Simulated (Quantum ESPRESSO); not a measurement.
Worked example: self-consistent single point of the (110) slab of Ta (cut from a parent of space group no. 229; 3 atoms in the cell) in Quantum ESPRESSO.

Level of theory: PBE, GBRV 1.5 ultrasoft (PBE) pseudopotentials (plane waves; Quantum ESPRESSO).

The change in words: vacuum of 6 angstrom (first run: 14 Å); tstress: true → default; tefield: default → true; dipfield: default → true; edir: default → 3; emaxpos: default → 0.97; eopreg: default → 0.05; and 1 further keys. Reference geometry:
```
CELL_PARAMETERS angstrom
      2.87217     0.00000     0.00000
     -3.82956     2.70791     0.00000
      0.00000     0.00000    18.69021
ATOMIC_POSITIONS crystal
  Ta 0.00000 0.00000 0.37453
  Ta 0.00000 0.50000 0.50000
  Ta 0.00000 0.00000 0.62547
```

Reference input (self-consistent single point, DFT, PBE, plane waves, GBRV 1.5 ultrasoft (PBE) pseudopotentials): ecutwfc = 40 Ry; ecutrho = 320 Ry; occupations = smearing; smearing = gaussian; degauss = 0.0073499 Ry; potentials = {Ta: ta_pbe_v1.uspp.F.UPF}; K_POINTS = automatic 9 9 1 0 0 0; conv_thr = 1e-11 Ry; mixing_beta = 0.3. This run's input differs from it in these lines:

```diff
@@ -6,3 +6,4 @@
   tprnfor = .true.
-  tstress = .true.
+  tefield = .true.
+  dipfield = .true.
 /
@@ -18,2 +19,6 @@
   degauss = 0.0073499
+  edir = 3
+  emaxpos = 0.970
+  eopreg = 0.05
+  eamp = 0.0
 /
@@ -26,5 +31,5 @@
 ATOMIC_POSITIONS crystal
-Ta    0.0000000000    0.0000000000    0.3745280000
+Ta    0.0000000000    0.0000000000    0.2806310000
 Ta    1.0000000000    0.5000000000    0.5000000000
-Ta    1.0000000000    1.0000000000    0.6254720000
+Ta    1.0000000000    1.0000000000    0.7193690000
 K_POINTS automatic
@@ -34,3 +39,3 @@
   -1.3333332865     0.9428090699     0.0000000000
-   0.0000000000     0.0000000000     6.5073420014
+   0.0000000000     0.0000000000     3.7219890400
```

The program printed (abridged):

```
     Self-consistent Calculation

     iteration #  1     ecut=    40.00 Ry     beta= 0.30

     negative rho (up, down):  2.866E-01 0.000E+00

     Adding external electric field

     Computed dipole along edir(3) :
        Dipole               -0.6948 Ry au,         -1.7661 Debye
        Dipole field         -0.0156 Ry au,

        Potential amp.        0.5973 Ry
        Total length         19.1915 bohr

     total energy              =    -424.84199714 Ry
     estimated scf accuracy    <       1.62844673 Ry

     iteration #  2     ecut=    40.00 Ry     beta= 0.30

     negative rho (up, down):  2.867E-01 0.000E+00

   [... lines left out ...]
        Dipole field          0.0002 Ry au,

        Potential amp.       -0.0091 Ry
        Total length         19.1915 bohr

     total energy              =    -425.46796402 Ry
     estimated scf accuracy    <          1.4E-11 Ry

     iteration # 20     ecut=    40.00 Ry     beta= 0.30

     negative rho (up, down):  2.947E-01 0.000E+00

     Adding external electric field

     Computed dipole along edir(3) :
        Dipole                0.0106 Ry au,          0.0270 Debye
        Dipole field          0.0002 Ry au,

        Potential amp.       -0.0091 Ry
        Total length         19.1915 bohr
     End of self-consistent calculation

     the Fermi energy is    10.8951 ev

!    total energy              =    -425.46796402 Ry
     estimated scf accuracy    <          9.4E-12 Ry
     smearing contrib. (-TS)   =      -0.00189680 Ry
     internal energy E=F+TS    =    -425.46606722 Ry

     electric field correction =       0.00000252 Ry

     convergence has been achieved in  20 iterations

     negative rho (up, down):  2.947E-01 0.000E+00

     Forces acting on atoms (cartesian axes, Ry/au):

     atom    1 type  1   force =     0.00000000    0.00000000    0.01428529
     atom    2 type  1   force =     0.00000000    0.00000000   -0.00003002
     atom    3 type  1   force =    -0.00000001   -0.00000001   -0.01425527

     Total force =     0.020181     Total SCF correction =     0.000018

   JOB DONE.
```

The run converged in 20 iterations. Against the reference run the free energy goes down by 16.8 meV/atom and the largest force goes from 0.461 to 0.367 eV/Å.

The starting cell has typed, rounded lattice constants, without a prior relaxation at this level. The slab is cut from that crystal, and its faces are unrelaxed. Its lattice was rescaled by up to half a per cent. Spin polarisation is off.

Cost on one core of a shared machine: roughly 2 min.
